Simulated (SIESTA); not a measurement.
# Sensitivity of a calculation on AlB2 (P6/mmm, 3 atoms in the cell) to its settings

```
CELL_PARAMETERS angstrom
      2.94473     0.00000     0.00000
     -1.47237     2.55021     0.00000
      0.00000     0.00000     3.21164
ATOMIC_POSITIONS crystal
  Al 0.00000 0.00000 0.00000
  B  0.66667 0.33333 0.50000
  B  0.33333 0.66667 0.50000
```

Base run A: GGA PBE, numerical atomic orbitals DZP, PseudoDojo PBE standard norm-conserving potentials (rewritten from UPF to PSML) (SIESTA 5.4.2), self-consistent single point.

Its settings: XC.functional = GGA; XC.authors = PBE; potentials = PseudoDojo PBE standard; PAO.BasisSize = DZP; PAO.EnergyShift = 0.01 Ry; MeshCutoff = 350 Ry; kgrid.MonkhorstPack = 13 13 10; OccupationFunction = MP; OccupationMPOrder = 0; ElectronicTemperature = 200 meV; MaxSCFIterations = 150; SCF.Mixer.Method = Broyden; SCF.Mixer.Weight = 0.2; SCF.Mixer.History = 6; SCF.DM.Tolerance = 1.0E-05.

The starting cell comes from a database of computed structures (which also holds hypothetical and non-ambient phases and stackings), without a prior relaxation at this level. Its lattice was rescaled by a random factor within 2.5 % of one. Values carry the incompleteness of an atom-centred basis. In the base run, with a pressure of about 16 GPa the cell is away from its equilibrium volume at this level.

ΔF is the free energy per atom less that of run A. A dash stands where there is no value to compare (another energy zero or no entropy term, no result, no spin, no clean gap, or a mesh too coarse for one). Absolute energies have different zeros for different potentials, functionals, Hubbard and dispersion terms and are not compared across them.

```csv
run,change,ΔF (meV/atom),pressure (GPa),largest force (eV/Å),k-points,valence electrons
A,base,0.00,15.60,0.000,852,9
B,OccupationFunction: MP → FD; OccupationMPOrder: 0 → default; ElectronicTemperature: 200 meV → 100 meV,-1.02,15.62,0.000,852,9
C,"2 x 1 x 1 supercell, mesh divided and rounded up; kgrid.MonkhorstPack: 13 13 10 → 7 13 10",-1.10,15.57,0.010,459,18
D,MeshCutoff: 350 Ry → 245 Ry,-0.02,15.56,0.000,852,9
E,XC.authors: PBE → PBEsol; pseudopotentials: PseudoDojo PBE standard → PseudoDojo PBEsol standard [GGA PBEsol],–,13.80,0.000,852,9
F,XC.authors: PBE → AM05 [GGA AM05],–,13.05,0.000,852,9
G,kgrid.MonkhorstPack: 13 13 10 → 12 12 10,-2.0,15.61,0.000,791,9
H,kgrid.MonkhorstPack: 13 13 10 → 9 9 7,1.06,14.75,0.000,284,9
I,MeshCutoff: 350 Ry → 400 Ry,-0.01,15.62,0.000,852,9
J,TimeReversalSymmetryForKpoints: default → false,0.00,15.60,0.000,1690,9
K,MaxSCFIterations: 150 → 300; SCF.Mixer.Weight: 0.2 → 0.1; SCF.Mix: default → Hamiltonian,0.00,15.60,0.000,852,9
```

Run B against A: The free energy drops by 1.0 meV/atom and the pressure moves little (15.60 to 15.62 GPa).

Run E against A: The pressure goes from 15.60 to 13.80 GPa.

Run C against A: The free energy goes down by 1.1 meV/atom, the pressure moves little (15.60 to 15.57 GPa) and the largest force goes from 0.000 to 0.010 eV/Å.
